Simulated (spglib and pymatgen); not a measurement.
Consider the following.

```
LuAl4Ni
1.0
    2.00289    -7.54054     0.00000
    2.00289     7.54054     0.00000
    0.00000     0.00000     6.56711
Lu Al Ni
2 8 2
Cartesian
  2.00289  -5.71919   1.64178
  2.00289   5.71919   4.92533
  2.00289   0.00000   0.00000
  2.00289   0.00000   3.28355
  2.00289  -6.41413   4.92533
  2.00289   6.41413   1.64178
  2.00289   2.82891   6.21997
  2.00289  -2.82891   0.34714
  2.00289  -2.82891   2.93642
  2.00289   2.82891   3.63069
  2.00289   4.11155   1.64178
  2.00289  -4.11155   4.92533
```

Task: Determine the space group and list the independent atoms.

Result: Orthorhombic, point group mmm, Pearson symbol oS24; the primitive cell holds 12 atoms. Sites, in one of the equivalent choices of origin:

Space group Cmcm (No. 63); a = 4.006 Å, b = 15.081 Å, c = 6.567 Å, α = β = γ = 90.00°

```
atom  site  symmetry       x       y       z
----  ----  --------  ------  ------  ------
Lu      4c       m2m  0.0000  0.1208  0.2500
Al      4b     2/m..  0.0000  0.5000  0.0000
Al      4c       m2m  0.0000  0.0747  0.7500
Al      8f       m..  0.0000  0.3124  0.0529
Ni      4c       m2m  0.0000  0.2274  0.7500
```

Coordinates from mp-16509 of the Materials Project (computed, not measured). By spglib and pymatgen, symprec 0.01 Å.
